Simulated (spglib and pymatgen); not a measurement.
The cell below is in an arbitrary setting: basis, origin, orientation and order of atoms are not standard.

```
CELL_PARAMETERS angstrom
     17.92109    -5.97370    -5.97370
      0.00000     0.00000    11.94739
      5.97370    -5.97370    -5.97370
ATOMIC_POSITIONS crystal
  Cs 0.57622 0.08178 0.66452
  Cs 0.07622 0.91140 0.82376
  Cs 0.23546 0.08178 0.00528
  Cs 0.40584 0.41140 0.83490
  Cs 0.73546 0.25216 0.84604
  Cs 0.40584 0.75216 0.83490
  Na 0.90584 0.58178 0.83490
  Na 0.40584 0.58178 0.33490
  Na 0.40584 0.08178 0.33490
  Na 0.90584 0.08178 0.83490
  Tl 0.53349 0.72123 0.98615
  Tl 0.81239 0.44233 0.14945
  Tl 0.90584 0.58178 0.33490
  Tl 0.76639 0.81468 0.47435
  Tl 0.99929 0.72123 0.52035
  Tl 0.04529 0.81468 0.19545
  Tl 0.76639 0.34888 0.47435
  Tl 0.13874 0.48833 0.63620
  Tl 0.13874 0.20943 0.63620
  Tl 0.27819 0.44233 0.68365
  Tl 0.67294 0.67523 0.03360
  Tl 0.04529 0.34888 0.19545
  Tl 0.67294 0.95413 0.03360
```

Determine the space group and list the independent atoms.

Cubic, point group m-3, Pearson symbol cI46; the primitive cell holds 23 atoms. Sites, in one of the equivalent choices of origin:

Space group Im-3 (No. 204); a = 11.9474 Å, b = 11.9474 Å, c = 11.9474 Å, α = 90.00°, β = 90.00°, γ = 90.00°

| atom | site | symmetry | x | y | z |
|---|---|---|---|---|---|
| Cs | 12e | mm2.. | 0.0000 | 0.1704 | 0.5000 |
| Na | 8c | .-3. | 0.2500 | 0.2500 | 0.2500 |
| Tl | 2a | m-3. | 0.0000 | 0.0000 | 0.0000 |
| Tl | 24g | m.. | 0.0000 | 0.2329 | 0.1394 |

Structure: Materials Project mp-1213698, relaxed with DFT. Analysis: spglib and pymatgen, 0.01 Å.
